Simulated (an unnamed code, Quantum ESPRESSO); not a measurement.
A Quantum ESPRESSO input for a self-consistent single point of Al2Cu (P1, 3 atoms in the cell) (DFT, LDA (PZ), plane waves, GBRV 1.5 ultrasoft (LDA) pseudopotentials):

```fortran
&control
   calculation = 'scf'
   prefix = 'scf'
   outdir = './tmp/'
   pseudo_dir = './'
   verbosity = 'high'
   tprnfor = .true.
   tstress = .true.
/
&system
   ibrav = 0
   nat = 3
   ntyp = 2
   ecutwfc = 50
   ecutrho = 400
   occupations = 'smearing'
   smearing = 'gaussian'
   degauss = 0.0073499
/
&electrons
   conv_thr = 1.0d-10
/
ATOMIC_SPECIES
Al    26.9815  al_lda_v1.uspp.F.UPF
Cu    63.5460  cu_lda_v1.2.uspp.F.UPF
ATOMIC_POSITIONS crystal
Al    0.51385500    0.00099000    0.48324900
Al   -0.02320300    0.52051200    0.50282100
Cu    0.00934800   -0.02150200    0.01392900
K_POINTS automatic
7 7 10  0 0 0
CELL_PARAMETERS angstrom
   4.02307600     0.00000000     0.00000000
   0.00000000     4.02307600     0.00000000
   0.00000000     0.00000000     2.83348400
```

Translate this input to the unnamed code.

This is the input that was run; spellings and numerical settings could be chosen otherwise.

Input for the unnamed code:
```yaml
crystal:
  lattice:
    - [4.023076, 0.000000, 0.000000]
    - [0.000000, 4.023076, 0.000000]
    - [0.000000, 0.000000, 2.833484]
  atoms:
    - { symbol: Al, position: [0.513855, 0.000990, 0.483249] }
    - { symbol: Al, position: [-0.023203, 0.520512, 0.502821] }
    - { symbol: Cu, position: [0.009348, -0.021502, 0.013929] }
kpoints:
  mp_grid: { grid: [7, 7, 10] }
hamiltonian:
  xc: lda
  pseudopotentials: { paw: { folder: ./paw }, kind: paw }
scf:
  occupations: { method: gaussian, width: 0.1 }
output:
  forces: true
  eigenvalues: true
  stress: true
```

Basis, cutoffs, solver keys and any potentials are the target program's own. This input uses DFT, LDA (PW92), plane waves, PAW files made with PBE. LDA parametrisations can differ slightly between programs.

The starting cell comes from a database of computed structures (which also holds hypothetical and non-ambient phases and stackings), without a prior relaxation at this level. Its atoms were displaced at random from the sites of space group no. 123. For this run, on top of that: lattice scaled by 0.98.
